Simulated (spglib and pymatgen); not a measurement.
This cell was written in a non-standard basis with a shifted origin.

```
CELL_PARAMETERS angstrom
      6.45815    -6.45815     0.00000
     -3.22908    -3.22908    -2.09978
     -3.22908     3.22908    -2.09978
ATOMIC_POSITIONS crystal
  Li 0.28060 0.85501 0.24059
  Li 0.90618 0.03309 0.06251
  Li 0.69156 0.65867 0.43693
  Li 0.49522 0.22943 0.86617
  Mo 0.14100 0.44405 0.74677
  O  0.98846 0.25806 0.80496
  O  0.35173 0.08078 0.98224
  O  0.80247 0.80732 0.25570
  O  0.16574 0.63004 0.43298
  O  0.57287 0.44405 0.61051
```

Q: Find the space group, the conventional cell and the occupied Wyckoff positions.

A: Tetragonal, point group 4, Pearson symbol tI20; the primitive cell holds 10 atoms. Sites, in one of the equivalent choices of origin:

Space group I4 (No. 79); a = b = 6.458 Å, c = 4.200 Å, α = β = γ = 90.00°

| atom | site | symmetry | x | y | z |
|---|---|---|---|---|---|
| Li | 8c | 1 | 0.4018 | 0.1872 | 0.0020 |
| Mo | 2a | 4.. | 0.0000 | 0.0000 | 0.0496 |
| O | 8c | 1 | 0.4114 | 0.2254 | 0.4857 |
| O | 2a | 4.. | 0.0000 | 0.0000 | 0.4815 |

Coordinates from mp-675020 of the Materials Project (computed, not measured). By spglib and pymatgen, symprec 0.01 Å.
